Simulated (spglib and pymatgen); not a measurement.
```cif
data_Cs8F24K4Mo4
_chemical_formula_sum 'K4 Cs8 Mo4 F24'
_space_group_name_H-M_alt 'Fm-3m'
_space_group_IT_number 225
_space_group_name_Hall '-F 4 2 3'
_cell_length_a 9.41473
_cell_length_b 9.41473
_cell_length_c 9.41473
_cell_angle_alpha 90.000
_cell_angle_beta 90.000
_cell_angle_gamma 90.000
loop_
_atom_site_label
_atom_site_type_symbol
_atom_site_symmetry_multiplicity
_atom_site_Wyckoff_symbol
_atom_site_fract_x
_atom_site_fract_y
_atom_site_fract_z
_atom_site_occupancy
K1 K 4 b 0.50000 0.50000 0.50000 1
Cs1 Cs 8 c 0.25000 0.25000 0.25000 1
Mo1 Mo 4 a 0.00000 0.00000 0.00000 1
F1 F 24 e 0.00000 0.00000 0.22386 1
```

Q: Compute the powder pattern for neutron radiation (λ = 1.5401 Å).

A: Simulated powder pattern, neutron, λ = 1.5401 Å (kinematic, ideal powder, no thermal factors, coherent scattering alone; the 30 strongest lines at most, above 1 %, up to 2θ = 90°):

```json
[
 {"2θ (°)": "16.29", "d (Å)": "5.436", "I/Imax (%)": "18", "hkl": "(111)"},
 {"2θ (°)": "18.83", "d (Å)": "4.707", "I/Imax (%)": "18", "hkl": "(200)"},
 {"2θ (°)": "26.75", "d (Å)": "3.329", "I/Imax (%)": "17", "hkl": "(220)"},
 {"2θ (°)": "32.92", "d (Å)": "2.718", "I/Imax (%)": "67", "hkl": "(222)"},
 {"2θ (°)": "38.19", "d (Å)": "2.354", "I/Imax (%)": "100", "hkl": "(400)"},
 {"2θ (°)": "41.77", "d (Å)": "2.160", "I/Imax (%)": "4.1", "hkl": "(331)"},
 {"2θ (°)": "42.91", "d (Å)": "2.105", "I/Imax (%)": "9.7", "hkl": "(420)"},
 {"2θ (°)": "47.24", "d (Å)": "1.922", "I/Imax (%)": "7.6", "hkl": "(422)"},
 {"2θ (°)": "50.30", "d (Å)": "1.812", "I/Imax (%)": "25", "hkl": "(511)+(333)"},
 {"2θ (°)": "55.12", "d (Å)": "1.664", "I/Imax (%)": "97", "hkl": "(440)"},
 {"2θ (°)": "57.88", "d (Å)": "1.591", "I/Imax (%)": "8.7", "hkl": "(531)"},
 {"2θ (°)": "58.78", "d (Å)": "1.569", "I/Imax (%)": "7.5", "hkl": "(600)+(442)"},
 {"2θ (°)": "62.30", "d (Å)": "1.489", "I/Imax (%)": "15", "hkl": "(620)"},
 {"2θ (°)": "65.71", "d (Å)": "1.419", "I/Imax (%)": "46", "hkl": "(622)"},
 {"2θ (°)": "69.04", "d (Å)": "1.359", "I/Imax (%)": "42", "hkl": "(444)"},
 {"2θ (°)": "71.48", "d (Å)": "1.318", "I/Imax (%)": "25", "hkl": "(551)+(711)"},
 {"2θ (°)": "72.29", "d (Å)": "1.306", "I/Imax (%)": "9.5", "hkl": "(640)"},
 {"2θ (°)": "75.48", "d (Å)": "1.258", "I/Imax (%)": "17", "hkl": "(642)"},
 {"2θ (°)": "77.84", "d (Å)": "1.226", "I/Imax (%)": "21", "hkl": "(731)+(553)"},
 {"2θ (°)": "81.74", "d (Å)": "1.177", "I/Imax (%)": "24", "hkl": "(800)"},
 {"2θ (°)": "84.06", "d (Å)": "1.150", "I/Imax (%)": "14", "hkl": "(733)"},
 {"2θ (°)": "84.83", "d (Å)": "1.142", "I/Imax (%)": "5.8", "hkl": "(644)+(820)"},
 {"2θ (°)": "87.90", "d (Å)": "1.110", "I/Imax (%)": "8.7", "hkl": "(660)+(822)"}
]
```

Coordinates from mp-557133 of the Materials Project (computed, not measured). (spglib and pymatgen; tolerance 0.01 Å.)
